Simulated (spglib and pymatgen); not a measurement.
# Nd(Ni2Sn)2 in I4/mcm

Space group I4/mcm (No. 140); a = 7.7466 Å, b = 7.7466 Å, c = 7.9739 Å, α = 90.00°, β = 90.00°, γ = 90.00°

```json
[
 {"atom": "Nd", "site": "4a", "symmetry": "422", "x": "0.0000", "y": "0.0000", "z": "0.2500"},
 {"atom": "Ni", "site": "16l", "symmetry": "..m", "x": "0.1389", "y": "0.3611", "z": "0.1651"},
 {"atom": "Sn", "site": "8h", "symmetry": "m.2m", "x": "0.3415", "y": "0.1585", "z": "0.0000"}
]
```

All Ni atoms are moved by 0.15 Å along [111], the rest is kept.

### Question
What space group results, and how do the sites split?

### Answer
Monoclinic, point group m (order 2, from 16), Pearson symbol mS28. Geometry alone; nothing is said of energy. Sites in one of the equivalent settings:

Space group Cm (No. 8); a = 7.9739 Å, b = 10.9553 Å, c = 6.7750 Å, α = γ = 90.00°, β = 126.05°

| atom | site | symmetry | x | y | z |
|---|---|---|---|---|---|
| Nd | 4b | 1 | 0.0000 | 0.2500 | 0.0000 |
| Ni | 2a | m | 0.0262 | 0.5000 | 0.2001 |
| Ni | 2a | m | 0.4738 | 0.0000 | 0.7556 |
| Ni | 4b | 1 | 0.1651 | 0.1389 | 0.4779 |
| Ni | 4b | 1 | 0.3349 | 0.3611 | 0.4779 |
| Ni | 2a | m | 0.3040 | 0.5000 | 0.7556 |
| Ni | 2a | m | 0.1960 | 0.0000 | 0.2001 |
| Sn | 2a | m | 0.1585 | 0.0000 | 0.8170 |
| Sn | 2a | m | 0.3415 | 0.5000 | 0.1830 |
| Sn | 4b | 1 | 0.5000 | 0.1585 | 0.5000 |

The structure is the DFT-relaxed one (GGA, GGA+U or r2SCAN) of Materials Project entry mp-1104209. (spglib and pymatgen; tolerance 0.01 Å.)
